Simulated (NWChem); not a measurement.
```
         SMILES  formula  geometry optimised at
-  ------------  -------  ---------------------
A   [Cl][Cd][F]    CdClF          PBE0/def2-SVP
B         CCOCC   C4H10O          PBE0/def2-SVP
C  [Cl][Cd][Br]   CdBrCl          PBE0/def2-SVP
D      [Ag][Ag]      Ag2          PBE0/def2-SVP
```

**Question.** Rank by static isotropic polarisability, lowest first, as NWChem gives it at PBE/def2-SVPD; def2 core potentials past Kr. Flexible species stand in one conformer each, which need not be the lowest.

**Answer.** A (43.7 bohr³), B (60.1 bohr³), C (69.8 bohr³), D (86.1 bohr³)
